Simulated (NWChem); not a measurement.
|  | SMILES | formula | geometry optimised at |
|---|---|---|---|
| A | O=C1CC[SiH2]1 | C3H6OSi | B3LYP/6-31G* (spherical d) |
| B | [SH][Pb][Cl] | PbHSCl, singlet | PBE-D3(BJ)/def2-SVP |
| C | CO[Si][SiH3] | CH6OSi2, singlet | PBE0/def2-SVP |
| D | C=C(F)C(=C)Cl | C4H4ClF | PBE0/def2-SVP |

### Question
Rank by dipole moment, lowest first, as NWChem gives it at BP86/def2-SVP; def2 core potentials past Kr. Flexible species stand in one conformer each, which need not be the lowest.

### Answer
D (0.13 D), C (2.08 D), A (2.42 D), B (4.33 D)
